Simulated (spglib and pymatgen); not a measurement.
# YbP: one structure

An unreduced description of a crystal follows.

```xyz
2
Lattice="2.9001 0.0000 2.9001 5.8002 2.9001 2.9001 -2.9001 0.0000 2.9001" Properties=species:S:1:pos:R:3 pbc="T T T"
P      1.6692     1.2788     4.2611
Yb     4.5693     1.2788     4.2611
```

Task: What is the symmetry of this crystal? Give space group, standard cell and sites.

Result: Cubic, point group m-3m, Pearson symbol cF8, rock salt structure; the primitive cell holds 2 atoms. Sites, in one of the equivalent choices of origin:

Space group Fm-3m (No. 225); a = b = c = 5.8002 Å, α = β = γ = 90.00°

```tsv
atom	site	symmetry	x	y	z
Yb	4b	m-3m	0.5000	0.5000	0.5000
P	4a	m-3m	0.0000	0.0000	0.0000
```

Structure: Materials Project mp-2390, relaxed with DFT. Worked out with spglib and pymatgen to 0.01 Å.
